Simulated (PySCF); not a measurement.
Gas-phase reaction: 2 C2H5F ⇌ CH3CHF2 + 2 CH3

Energies from PySCF (xtb for GFN2), thermal terms from the rigid-rotor harmonic-oscillator model, ideal gas at 1 bar. † marks an energy on the PBE0/def2-TZVP geometry and frequencies; other levels use their own. MP2 freezes the core. Open shells (unrestricted): CH3 (multiplicity 2); the rest are closed-shell singlets. GFN2 has no spin-polarisation term. B3LYP is the form with VWN-RPA correlation. MP2 isn't extrapolated to the basis-set limit; its ΔH°(298 K) is 329.8 kJ in def2-SVP and 339.0 kJ in def2-TZVPP. The harmonic model lacks anharmonicity and excited electronic states, which grow with temperature; levels with a mode under 35 cm⁻¹ are left out. Internal rotation in C2H5F, CH3CHF2 is treated as a harmonic vibration of one conformer, which makes the entropy rough.

```
level               ΔE electronic, kJ  ΔH°(298 K), kJ  ΔS°(298 K), J/K  ΔG°(2500 K), kJ
------------------  -----------------  --------------  ---------------  ---------------
B3LYP/def2-TZVP†                  346             314              143              -69
GFN2-xTB                          539             507              143              121
M06-2X/def2-TZVP†                 368             336              143              -46
MP2/def2-SVP†                     362             330              143              -53
MP2/def2-TZVPP†                   371             339              143              -44
PBE0/def2-TZVP                    357             325              143              -58
LDA/def2-TZVP†                    437             404              143               22
ωB97X-V/def2-TZVP†                372             340              143              -43
```
ΔH° is lowest at B3LYP/def2-TZVP† and highest at GFN2-xTB. No reference value is set beside these.
